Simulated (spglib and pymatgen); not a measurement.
An unreduced description of a crystal follows.

```cif
data_B6Co12Ho
_chemical_formula_sum 'B6 Co12 Ho1'
_space_group_name_H-M_alt 'P 1'
_space_group_IT_number 1
_cell_length_a 5.91930
_cell_length_b 9.33484
_cell_length_c 7.28102
_cell_angle_alpha 129.869
_cell_angle_beta 52.046
_cell_angle_gamma 90.000
loop_
_space_group_symop_operation_xyz
  'x, y, z'
loop_
_atom_site_label
_atom_site_type_symbol
_atom_site_fract_x
_atom_site_fract_y
_atom_site_fract_z
_atom_site_occupancy
B1 B 0.75662 0.02383 0.00436 1
B2 B 0.86025 0.47202 0.45254 1
B3 B 0.75662 0.47202 0.00436 1
B4 B 0.39792 0.38253 0.82539 1
B5 B 0.39792 0.93435 0.82539 1
B6 B 0.29429 0.93435 0.37720 1
Co1 Co 0.84233 0.20318 0.28234 1
Co2 Co 0.89191 0.16001 0.55706 1
Co3 Co 0.57727 0.83571 0.91487 1
Co4 Co 0.84233 0.57065 0.28234 1
Co5 Co 0.34897 0.16001 0.82853 1
Co6 Co 0.80557 0.24635 0.00121 1
Co7 Co 0.26263 0.51782 0.27268 1
Co8 Co 0.26263 0.24635 0.27268 1
Co9 Co 0.31221 0.83571 0.54740 1
Co10 Co 0.89191 0.88854 0.55706 1
Co11 Co 0.31221 0.20318 0.54740 1
Co12 Co 0.57727 0.57065 0.91487 1
Ho1 Ho 0.07727 0.70318 0.91487 1
```

Problem. Find the space group, the conventional cell and the occupied Wyckoff positions.

Solution. Trigonal, point group -3m, Pearson symbol hR19; the primitive cell holds 19 atoms. Sites, in one of the equivalent choices of origin:

Space group R-3m, hexagonal axes (No. 166); a = b = 9.335 Å, c = 7.343 Å, α = β = 90.00°, γ = 120.00°

| atom | site | symmetry | x | y | z |
|---|---|---|---|---|---|
| Ho | 3a | -3m | 0.0000 | 0.0000 | 0.0000 |
| Co | 18g | .2 | 0.3675 | 0.3675 | 0.5000 |
| Co | 18h | .m | 0.0905 | 0.1810 | 0.3663 |
| B | 18h | .m | 0.1839 | 0.3679 | 0.0472 |

Coordinates from mp-1105128 of the Materials Project (computed, not measured). Analysis: spglib and pymatgen, 0.01 Å.
